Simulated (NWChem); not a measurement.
A series in which one site is exchanged, each optimised at PBE0/def2-SVP with NWChem, gas phase unless a solvent is named. All stand in one matching conformer (torsions within 35°), which need not be the lowest. Some are not confirmed as minima by frequencies. def2 effective core potentials on In; no spin-orbit coupling.

A: CC[O][InH2] (C2H7InO; site = In)
B: CC[O][GaH2] (C2H7GaO; site = Ga)
C: CC[O][AlH2] (C$_{2}$H$_{7}$AlO; site = Al)

Values for A:

- dipole (D), PBE0/def2-SVP: 1.52
- orbital gap (eV), PBE0/def2-SVP: 5.64
- vertical ionisation energy, ΔSCF, CAM-B3LYP/def2-SVP (eV): 9.38
- static polarisability, CAM-B3LYP/def2-SVPD (bohr³): 67.5

### Question
How do these values change for the other members?

### Answer
| change from A | B | C |
|---|---|---|
| dipole (D), PBE0/def2-SVP | -0.31 | -0.35 |
| orbital gap (eV), PBE0/def2-SVP | +0.95 | +1.30 |
| vertical ionisation energy, ΔSCF, CAM-B3LYP/def2-SVP (eV) | +0.54 | +0.67 |
| static polarisability, CAM-B3LYP/def2-SVPD (bohr³) | -8.4 | -10.0 |
